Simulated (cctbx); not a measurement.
# Cu2Ni with cctbx, script by script

Library: cctbx 2025.11. The data are simulated by the first script.

## 1. Simulate the data

run.py:

```python
from cctbx import adptbx, crystal, miller, sgtbx, xray
from cctbx.array_family import flex
from iotbx.shelx import hklf
from scitbx import matrix
import scitbx.random

cs = crystal.symmetry(unit_cell=(8.764, 2.585, 5.731, 90, 102.34, 90), space_group_symbol='Hall: C -2y')  # Cm
atoms = [  # label, site, U (iso, or U11 U22 U33 U12 U13 U23 in A^2), occupancy
    ("Cu1", (0.2828, 0, 0.0566), (0.0059, 0.0058, 0.0059, 0.0000, 0.0001, 0.0000), 1),
    ("Cu2", (0.1528, 0.5, 0.3337), (0.0055, 0.0067, 0.0057, 0.0000, 0.0021, 0.0000), 1),
    ("Cu3", (0.3344, 0, 0.6538), (0.0065, 0.0051, 0.0067, 0.0000, 0.0030, 0.0000), 1),
    ("Cu4", (0.0082, 0, 0.0037), (0.0066, 0.0043, 0.0065, 0.0000, 0.0014, 0.0000), 1),
    ("Ni1", (0.4492, 0.5, 0.3942), (0.0028, 0.0030, 0.0053, 0.0000, 0.0008, 0.0000), 1),
    ("Ni2", (0.1042, 0.5, 0.7223), (0.0026, 0.0038, 0.0054, 0.0000, 0.0002, 0.0000), 1),
]
xs = xray.structure(crystal_symmetry=cs)
for label, site, u, occ in atoms:
    u = adptbx.u_cif_as_u_star(cs.unit_cell(), u) if isinstance(u, tuple) else u
    xs.add_scatterer(xray.scatterer(label, site=site, u=u, occupancy=occ))
xs.set_inelastic_form_factors(0.71073, "sasaki")
xs.show_summary()
p1 = xs.expand_to_p1()
ms = miller.build_set(p1, anomalous_flag=True, d_min=0.75)
flex.set_random_seed(946257)
scitbx.random.set_random_seed(946257)
ms = ms.select(flex.random_double(ms.size()) < 0.5)
i = ms.structure_factors_from_scatterers(p1, algorithm="direct").f_calc().as_intensity_array().data()
i = i / flex.sqrt(1 + 0.1 * i / flex.max(i))  # extinction
i = i * 20000 / flex.max(i)
sig = flex.sqrt(i + flex.pow2(0.02 * i) + 4 ** 2)
noise = scitbx.random.variate(scitbx.random.normal_distribution())(i.size())
data = ms.array(data=i + sig * noise, sigmas=sig).set_observation_type_xray_intensity()
with open("data.hkl", "w") as f:
    data.export_as_shelx_hklf(f)
print("reflections written:", data.size(), " <I/sigma> = %.1f" % flex.mean(data.data() / data.sigmas()))
for h, a, b in list(data.sort("data"))[:12]:
    print("%4d%4d%4d %9.1f %7.1f" % (h + (a, b)))
```

```console
$ python run.py
```

```text
Number of scatterers: 6
At special positions: 6
Unit cell: (8.764, 2.585, 5.731, 90, 102.34, 90)
Space group: C 1 m 1 (No. 8)
reflections written: 640  <I/sigma> = 7.8
   4   0  -2   20286.2   424.3
  -3  -1   0   15238.8   343.8
   0   0  -3   14175.1   310.0
   0  -2   0   12703.1   279.7
  -3   1  -3   12036.5   253.3
   3   1   3   11279.0   253.4
   4   2  -2    8845.7   199.0
   1  -1  -5    8185.4   186.7
  -1  -1   5    7905.8   186.8
  -1   1   5    7810.1   186.8
   7  -1   1    7644.5   177.5
   7   1   1    7395.0   177.5
```

Run time: 0.3 s on 1 thread of Intel(R) Xeon(R) Platinum 8259CL CPU @ 2.50GHz (Skylake/Cascade Lake), with other jobs on the host, peak memory 0.07 GiB.

## 2. Symmetry

run.py:

```python
from cctbx import crystal, sgtbx, statistics
from cctbx.array_family import flex
from iotbx.shelx import hklf

p1 = crystal.symmetry(unit_cell=(8.764, 2.585, 5.731, 90, 102.34, 90), space_group_symbol="P 1")
raw = hklf.reader(file_name="data.hkl").as_miller_arrays(crystal_symmetry=p1, anomalous=True)[0]
print(raw.size(), "reflections to d = %.3f A" % raw.d_min())
isig = raw.data() / raw.sigmas()
print("centring   violations  <I/sigma> of those")
best = "P"
for c in "ABCIRF":
    a = raw.customized_copy(space_group_info=sgtbx.space_group_info("Hall: %s 1" % c)).sys_absent_flags().data()
    m = flex.mean(isig.select(a))
    print("%5s %10d of %5d %8.1f" % (c, (isig.select(a) > 4).count(True), a.count(True), m))
    if (isig.select(a) > 4).count(True) < 0.01 * a.count(True):
        best = c
raw = raw.select(~raw.customized_copy(space_group_info=sgtbx.space_group_info("Hall: %s 1" % best)).sys_absent_flags().data())
isig = raw.data() / raw.sigmas()
rows = []
for s in sgtbx.space_group_symbol_iterator():
    g = sgtbx.space_group(s)
    if g.conventional_centring_type_symbol() != best or not g.is_compatible_unit_cell(p1.unit_cell(), 1e-3, 0.02):
        continue
    rows.append((s, g))
print("Laue class    unique    Rint  (classes that these axes allow; Friedel mates merged)")
rint = {}
for s, g in rows:
    laue = g.build_derived_patterson_group()
    key = laue.type().hall_symbol()
    if key not in rint:
        m = raw.customized_copy(space_group_info=laue.info(), anomalous_flag=False).merge_equivalents()
        rint[key] = m.r_int()
        print("%-14s %6d %7.3f" % (laue.type().lookup_symbol(), m.array().size(), m.r_int()))
floor = min(rint.values())
good = [(s, g) for s, g in rows if rint[g.build_derived_patterson_group().type().hall_symbol()] < 2 * floor + 0.03]
top = max(g.build_derived_patterson_group().order_z() for s, g in good)
print("space group    extra absences  I>4sigma  <I/sigma>")
for s, g in good:
    laue = g.build_derived_patterson_group()
    if laue.order_z() != top:
        continue
    a = raw.customized_copy(space_group_info=g.info()).sys_absent_flags().data()
    a &= ~raw.customized_copy(space_group_info=laue.info()).sys_absent_flags().data()
    bad = (isig.select(a) > 4).count(True)
    if bad <= 0.03 * a.count(True):
        print("%-16s %8d %10d %9s  %s" % (s.universal_hermann_mauguin(), a.count(True), bad, "%.1f" % flex.mean(isig.select(a)) if a.count(True) else "-", "centric" if g.is_centric() else "acentric"))
laue = max(good, key=lambda t: t[1].build_derived_patterson_group().order_z())[1].build_derived_patterson_group()
f = raw.customized_copy(space_group_info=laue.info(), anomalous_flag=False).merge_equivalents().array().eliminate_sys_absent().f_sq_as_f()
f.set_observation_type_xray_amplitude()
bins = max(3, min(8, f.size() // 12))
f.setup_binner(n_bins=bins)
w = statistics.wilson_plot(f, {e: n / laue.order_z() for e, n in {'Cu': 8.0, 'Ni': 4.0}.items()}, e_statistics=True)
print("Wilson B = %.2f A^2   <|E^2-1|> = %.3f (0.968 centric, 0.736 acentric)   E^2>4: %.1f %%" % (w.wilson_b, w.mean_e_sq_minus_1, w.percent_e_sq_gt_2))
print("shell (A)         n   <I/sigma>")
m = raw.customized_copy(space_group_info=laue.info(), anomalous_flag=False).merge_equivalents().array().eliminate_sys_absent()
for b in m.setup_binner(n_bins=bins).range_used():
    sel = m.binner().selection(b)
    print("%5.2f - %4.2f %6d %8.1f" % (min(m.binner().bin_d_range(b)[0] if m.binner().bin_d_range(b)[0] > 0 else 99, 99), m.binner().bin_d_range(b)[1], sel.count(True), flex.mean((m.data() / m.sigmas()).select(sel))))
```

```console
$ python run.py
```

```text
640 reflections to d = 0.751 A
centring   violations  <I/sigma> of those
    A        133 of   315      7.2
    B        133 of   329      7.0
    C          0 of   338     -0.1
    I        133 of   318      8.3
    R        179 of   433      7.6
    F        133 of   491      4.6
Laue class    unique    Rint  (classes that these axes allow; Friedel mates merged)
C 1 2/m 1         165   0.020
space group    extra absences  I>4sigma  <I/sigma>
C 1 2 1                 0          0         -  acentric
C 1 m 1                 0          0         -  acentric
C 1 2/m 1               0          0         -  centric
Wilson B = 0.09 A^2   <|E^2-1|> = 1.377 (0.968 centric, 0.736 acentric)   E^2>4: 11.7 %
shell (A)         n   <I/sigma>
 5.60 - 1.50     20     18.4
 1.50 - 1.19     24     18.0
 1.19 - 1.04     23     28.7
 1.04 - 0.95     17     20.2
 0.95 - 0.88     15     13.2
 0.88 - 0.83     22     19.6
 0.83 - 0.79     23     23.8
 0.79 - 0.75     21     18.3
```

Time: 0.31 s.

## 3. Patterson map

run.py:

```python
from cctbx import crystal, maptbx
from iotbx.shelx import hklf

cs = crystal.symmetry(unit_cell=(8.764, 2.585, 5.731, 90, 102.34, 90), space_group_symbol='Hall: C -2y')  # Cm
raw = hklf.reader(file_name="data.hkl").as_miller_arrays(crystal_symmetry=cs, anomalous=True)[0]
merged = raw.eliminate_sys_absent().merge_equivalents()
fo2 = merged.array().set_observation_type_xray_intensity()
f = fo2.average_bijvoet_mates().f_sq_as_f()
pm = f.patterson_map(symmetry_flags=maptbx.use_space_group_symmetry, sharpening=False, resolution_factor=0.25)
peaks = pm.peak_search(parameters=maptbx.peak_search_parameters(min_distance_sym_equiv=0.4, max_clusters=14)).all()
top = peaks.heights()[0]
print("Patterson group", f.patterson_symmetry().space_group_info())
print("      u       v       w   height  length (A)")
for x, h in zip(peaks.sites(), peaks.heights()):
    y = [t - round(t) for t in x]
    print("%7.3f %7.3f %7.3f %8.1f %8.2f" % (x + (1000 * h / top, cs.unit_cell().length(y))))
```

```console
$ python run.py
```

```text
Patterson group C 1 2/m 1
      u       v       w   height  length (A)
  0.000   0.000   0.000   1000.0     0.00
  0.167   0.500   0.334    905.9     2.51
  0.051   0.000   0.614    508.8     2.35
  0.217   0.500   0.946    482.6     2.37
  0.116   0.500   0.721    473.8     2.44
  0.167   0.157   0.834    101.5     1.95
  0.000   0.339   0.500     97.6     3.00
  0.252   0.160   0.382     93.4     2.79
  0.082   0.340   0.050     91.9     1.13
  0.084   0.160   0.284     86.3     1.69
  0.200   0.500   0.621     85.7     3.33
  0.028   0.000   0.274     84.4     1.54
  0.141   0.500   0.066     82.0     1.77
  0.078   0.000   0.196     70.5     1.18
```

Time: 0.3 s.

## 4. Charge flipping

run.py:

```python
import itertools
from cctbx import crystal, maptbx
from cctbx.array_family import flex
from iotbx.shelx import hklf
from smtbx.ab_initio import charge_flipping as cf

cs = crystal.symmetry(unit_cell=(8.764, 2.585, 5.731, 90, 102.34, 90), space_group_symbol='Hall: C -2y')  # Cm
raw = hklf.reader(file_name="data.hkl").as_miller_arrays(crystal_symmetry=cs, anomalous=True)[0]
merged = raw.eliminate_sys_absent().merge_equivalents()
fo2 = merged.array().set_observation_type_xray_intensity()
f = fo2.average_bijvoet_mates().f_sq_as_f().resolution_filter(d_min=0.8)
p1 = f.expand_to_p1()
p1.setup_binner_counting_sorted(reflections_per_bin=max(40, p1.size() // 12))
work = p1.array(data=p1.data() / p1.amplitude_quasi_normalisations().data())
flex.set_random_seed(97609)
it = cf.weak_reflection_improved_iterator(delta=None, weak_reflection_fraction=0.3)
it.start(work, phases=flex.random_double(p1.size()) * 6.2832, f_000=0)
it.delta = 1.1 * it.rho_map.sigma()
print("cycle      R  skewness")
for n, st in enumerate(itertools.islice(it, 150)):
    if n % 12 == 0:
        print("%5d %6.3f %8.2f" % (n, st.r1_factor(), st.rho_map.skewness()))
rho = p1.phase_transfer(it.f_calc).fft_map().apply_volume_scaling()
polish = cf.low_density_elimination_iterator(constant_rho_c=rho.sigma())
polish.start(f_obs=p1, phases=it.f_calc, f_000=0)
for _ in range(8):
    next(polish)
print("origin shift          correlation  skewness")
maps = []
for fc, shift, cc in itertools.islice(cf.f_calc_symmetrisations(f, polish.f_calc, 0), 4):
    m = f.phase_transfer(fc).fft_map(symmetry_flags=maptbx.use_space_group_symmetry, resolution_factor=0.25).apply_sigma_scaling()
    maps.append((m.skewness(), cc, m))
    print("%6.3f %6.3f %6.3f %10.3f %9.2f" % (tuple(shift) + (cc, m.skewness())))
skew, cc, m = max((t for t in maps if t[1] > maps[0][1] - 0.04), key=lambda t: t[0])
print("taken: symmetry correlation %.3f, skewness %.2f" % (cc, skew))
peaks = m.peak_search(parameters=maptbx.peak_search_parameters(min_distance_sym_equiv=0.9, max_clusters=11)).all()
sps = cs.special_position_settings(min_distance_sym_equiv=0.5)
print("peak      x       y       z  mult  height/sigma")
for k, (x, h) in enumerate(zip(peaks.sites(), peaks.heights())):
    ss = sps.site_symmetry(x)
    print("Q%-3d %7.4f %7.4f %7.4f %4d %8.1f" % ((k + 1,) + tuple(t % 1 for t in ss.exact_site()) + (ss.multiplicity(), h)))
```

```console
$ python run.py
```

```text
cycle      R  skewness
    0  0.561     0.31
   12  0.516     0.92
   24  0.447     1.23
   36  0.475     1.00
   48  0.440     1.25
   60  0.441     1.16
   72  0.473     1.23
   84  0.463     1.26
   96  0.472     1.09
  108  0.458     1.24
  120  0.483     1.07
  132  0.455     1.18
  144  0.465     0.96
origin shift          correlation  skewness
 0.000  0.049 -0.000      1.000      2.96
taken: symmetry correlation 1.000, skewness 2.96
peak      x       y       z  mult  height/sigma
Q1    0.3146  0.5000  0.1800    2      9.5
Q2    0.4794  0.0000  0.5116    2      9.5
Q3    0.1467  0.0000  0.8401    2      8.4
Q4    0.3647  0.5000  0.8043    2      6.2
Q5    0.0331  0.5000  0.1421    2      5.2
Q6    0.4370  0.0000  0.9238    2      4.5
Q7    0.2845  0.5000  0.5854    2      4.4
Q8    0.1154  0.0000  0.2504    2      3.7
Q9    0.4434  0.0000  0.2760    2      2.9
Q10   0.1864  0.0000  0.4471    2      2.9
Q11   0.2785  0.5000  0.9421    2      2.7
```

Time: 0.34 s.

## 5. Refinement (model from the peaks)

run.py:

```python
import math
from cctbx import adptbx, crystal, maptbx, sgtbx, xray
from cctbx.array_family import flex
from cctbx.xray import observations
from iotbx.shelx import hklf
from scitbx.lstbx import normal_eqns_solving
from smtbx import absolute_structure, utils
from smtbx.refinement import constraints, least_squares

cs = crystal.symmetry(unit_cell=(8.764, 2.585, 5.731, 90, 102.34, 90), space_group_symbol='Hall: C -2y')  # Cm
atoms = [  # label, site, U (iso, or U11 U22 U33 U12 U13 U23 in A^2), occupancy
    ("Cu1", (0.3146, 0.5, 0.18), 0.0200, 1),
    ("Cu2", (0.4794, 0, 0.5116), 0.0200, 1),
    ("Cu3", (0.1467, 0, 0.8401), 0.0200, 1),
    ("Cu4", (0.3647, 0.5, 0.8043), 0.0200, 1),
    ("Ni1", (0.0331, 0.5, 0.1421), 0.0200, 1),
    ("Ni2", (0.437, 0, 0.9238), 0.0200, 1),
]
xs = xray.structure(crystal_symmetry=cs)
for label, site, u, occ in atoms:
    u = adptbx.u_cif_as_u_star(cs.unit_cell(), u) if isinstance(u, tuple) else u
    xs.add_scatterer(xray.scatterer(label, site=site, u=u, occupancy=occ))
xs.set_inelastic_form_factors(0.71073, "sasaki")
raw = hklf.reader(file_name="data.hkl").as_miller_arrays(crystal_symmetry=cs, anomalous=True)[0]
merged = raw.eliminate_sys_absent().merge_equivalents()
fo2 = merged.array().set_observation_type_xray_intensity()
print("Rint %.3f, %d unique reflections to %.2f A" % (merged.r_int(), fo2.size(), fo2.d_min()))
for sc in xs.scatterers():
    sc.flags.set_grad_site(True)
    sc.flags.set_grad_u_aniso(sc.flags.use_u_aniso())
    sc.flags.set_grad_u_iso(sc.flags.use_u_iso())
obs = fo2.as_xray_observations()
extra = {}
rep = constraints.reparametrisation(xs, [], utils.connectivity_table(xs), **extra)
ls = least_squares.crystallographic_ls(obs, rep, weighting_scheme=least_squares.mainstream_shelx_weighting(a=0, b=0))
print("cycle     R1     wR2    GooF  max shift (A)")
for cycle in range(6):
    ls.build_up()
    r1, wr2, goof = ls.r1_factor(cutoff_factor=2)[0], ls.wR2(), ls.goof()
    old = xs.sites_cart()
    normal_eqns_solving.levenberg_marquardt_iterations(ls, n_max_iterations=3, tau=0.0001, step_threshold=1e-7)
    big = flex.max((xs.sites_cart() - old).norms())
    print("%4d %7.4f %7.4f %7.3f %9.5f" % (cycle + 1, r1, wr2, goof, big))
    ls.build_up(objective_only=True)
    if abs(ls.wR2() - wr2) < 5e-5 and big < 5e-4:
        break
ls.build_up()
print("final R1 %.4f wR2 %.4f GooF %.3f  parameters %d  data/parameter %.1f" % (ls.r1_factor(cutoff_factor=2)[0], ls.wR2(), ls.goof(), ls.n_parameters, fo2.size() / ls.n_parameters))
cov = ls.covariance_matrix_and_annotations()
su = dict(zip(cov.annotations, (math.sqrt(max(v, 0)) for v in cov.matrix.matrix_packed_u_diagonal())))
a2 = cs.unit_cell().reciprocal_parameters()[0] ** -2
print("atom        x        y        z      Ueq    occ   su(xyz)  su(Uiso or U11)")
for sc in xs.scatterers():
    s = max(su.get(sc.label + k, 0) for k in (".x", ".y", ".z"))
    npd = "" if sc.is_positive_definite_u(cs.unit_cell()) else "  NPD"
    print("%-5s %8.5f %8.5f %8.5f %8.4f %6.3f %8.5f %7.4f%s" % ((sc.label,) + sc.site + (sc.u_iso_or_equiv(cs.unit_cell()), sc.occupancy, s, su.get(sc.label + ".uiso", su.get(sc.label + ".u11", 0) * a2), npd)))
fo = fo2.f_sq_as_f()
fc = fo.structure_factors_from_scatterers(xs, algorithm="direct").f_calc()
diff = fo.f_obs_minus_f_calc(1 / math.sqrt(ls.scale_factor()), fc).average_bijvoet_mates()
m = diff.fft_map(symmetry_flags=maptbx.use_space_group_symmetry, resolution_factor=0.25).apply_volume_scaling()
print("difference map: max %.2f min %.2f rms %.2f" % (m.statistics().max(), m.statistics().min(), m.statistics().sigma()))
peaks = m.peak_search(parameters=maptbx.peak_search_parameters(min_distance_sym_equiv=0.6, max_clusters=5)).all()
near = xs.closest_distances(peaks.sites(), distance_cutoff=4)
sps = cs.special_position_settings(min_distance_sym_equiv=0.5)
for k, (x, h) in enumerate(zip(peaks.sites(), peaks.heights())):
    ss = sps.site_symmetry(x)
    print("Q%-3d %7.4f %7.4f %7.4f %4d %7.2f  %.2f A from %s" % ((k + 1,) + tuple(t % 1 for t in ss.exact_site()) + (ss.multiplicity(), h, near.smallest_distances[k], xs.scatterers()[near.i_seqs[k]].label)))
```

```console
$ python run.py
```

```text
Rint 0.018, 248 unique reflections to 0.75 A
cycle     R1     wR2    GooF  max shift (A)
   1  0.8036  0.9795  23.509   0.06378
   2  0.6713  0.9370  22.489   0.01853
   3  0.6671  0.9347  22.434   0.01439
   4  0.6654  0.9335  22.405   0.01314
   5  0.6641  0.9325  22.381   0.01248
   6  0.6634  0.9317  22.362   0.01192
final R1 0.6630 wR2 0.9310 GooF 22.345  parameters 18  data/parameter 13.8
atom        x        y        z      Ueq    occ   su(xyz)  su(Uiso or U11)
Cu1    0.30898  0.50000  0.18994   0.0001  1.000  0.01158  0.0246
Cu2    0.47716  0.00000  0.51829   0.0001  1.000  0.01564  0.0159
Cu3    0.15411  0.00000  0.82960   0.0001  1.000  0.01496  0.0185
Cu4    0.35753  0.50000  0.79668   0.0001  1.000  0.01556  0.0218
Ni1    0.03920  0.50000  0.16096   0.0001  1.000  0.01464  0.0238
Ni2    0.43907  0.00000  0.90654   0.0192  1.000  0.01925  0.0332
difference map: max 296.90 min -62.91 rms 27.72
Q1    0.4787  0.0000  0.5198    2  304.17  0.01 A from Cu2
Q2    0.3120  0.5000  0.1845    2  296.96  0.05 A from Cu1
Q3    0.1473  0.0000  0.8457    2  274.23  0.12 A from Cu3
Q4    0.3629  0.5000  0.7976    2  198.31  0.05 A from Cu4
Q5    0.0340  0.5000  0.1356    2  182.59  0.14 A from Ni1
```

Time: 0.57 s.

Figures of merit this high mean that the model is still wrong or incomplete.

## 6. Charge flipping

run.py, as its changes from the last script of this kind:

```diff
@@ -13,3 +13,2 @@
-p1.setup_binner_counting_sorted(reflections_per_bin=max(40, p1.size() // 12))
-work = p1.array(data=p1.data() / p1.amplitude_quasi_normalisations().data())
-flex.set_random_seed(97609)
+work = p1
+flex.set_random_seed(97610)
@@ -20,2 +19,2 @@
-for n, st in enumerate(itertools.islice(it, 150)):
-    if n % 12 == 0:
+for n, st in enumerate(itertools.islice(it, 300)):
+    if n % 25 == 0:
```

```console
$ python run.py
```

```text
cycle      R  skewness
    0  0.599     0.11
   25  0.399     1.14
   50  0.402     1.26
   75  0.429     1.06
  100  0.431     1.18
  125  0.440     1.10
  150  0.386     1.11
  175  0.397     1.15
  200  0.406     1.17
  225  0.436     1.23
  250  0.436     1.13
  275  0.427     1.26
origin shift          correlation  skewness
-0.000 -0.004  0.000      0.904      1.36
-0.000  0.496 -0.000      0.904      1.36
taken: symmetry correlation 0.904, skewness 1.36
peak      x       y       z  mult  height/sigma
Q1    0.4458  0.0000  0.1441    2      6.1
Q2    0.2789  0.5000  0.8054    2      5.9
Q3    0.3321  0.5000  0.3902    2      5.8
Q4    0.1636  0.0000  0.0676    2      4.9
Q5    0.1082  0.0000  0.4723    2      4.9
Q6    0.0029  0.5000  0.7292    2      4.8
Q7    0.2692  0.2009  0.2922    4      4.2
Q8    0.1729  0.0000  0.8110    2      3.5
Q9    0.9936  0.5000  0.4776    2      3.4
Q10   0.1067  0.2949  0.9504    4      3.4
Q11   0.3417  0.5000  0.1427    2      3.1
```

It took 0.37 s on 1 thread of Intel(R) Xeon(R) Platinum 8259CL CPU @ 2.50GHz (Skylake/Cascade Lake), with other jobs on the host, peak memory 0.07 GiB.

[Logs are printed without paths, hosts, clocks, repeated set-up lines and the standing remarks that a program may print on its own settings, such as how far it seeks lower states.]
